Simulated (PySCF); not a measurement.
Gas-phase reaction: Ga(OH)3 + NH3 ⇌ GaH3.NH3 + 3 O

Energies from PySCF (xtb for GFN2), thermal terms from the rigid-rotor harmonic-oscillator model, ideal gas at 1 bar. † marks an energy on the PBE0/def2-TZVP geometry and frequencies; other levels use their own. MP2 freezes the core. 6-31G* has spherical d functions here. Open shells (unrestricted): O (multiplicity 3); the rest are closed-shell singlets. GFN2 has no spin-polarisation term. Spin-orbit splitting is ignored; it lowers the true energy and changes the entropy of O. B3LYP is the form with VWN-RPA correlation. Ga: all electrons, no relativistic terms. Adducts (GaH3.NH3) have no counterpoise correction, and HF, PBE, BLYP, B3LYP and PBE0 lack dispersion. Ga(OH)3, GaH3.NH3: computed as isolated molecules; such fragments, hydroxides, amides, oligomers or adducts are transient or little studied in the gas. MP2 isn't extrapolated to the basis-set limit.

| level | ΔH°(298 K), kJ |
|---|---|
| B3LYP/6-31G* | 1392 |
| B3LYP/def2-TZVP† | 1482 |
| BLYP/def2-TZVP† | ? |
| GFN2-xTB | 2557 |
| HF/def2-TZVP† | 861 |
| M06-2X/def2-TZVP† | 1552 |
| MP2/def2-SVP† | ? |
| PBE/def2-TZVP† | ? |
| PBE0/def2-QZVP† | 1503 |
| r2SCAN/def2-TZVP† | ? |
| LDA/def2-TZVP† | 1846 |

Question: What belongs in the gaps?

Answer: 
- BLYP/def2-TZVP†, ΔH°(298 K), kJ: 1531
- MP2/def2-SVP†, ΔH°(298 K), kJ: 1472
- PBE/def2-TZVP†, ΔH°(298 K), kJ: 1584
- r2SCAN/def2-TZVP†, ΔH°(298 K), kJ: 1509
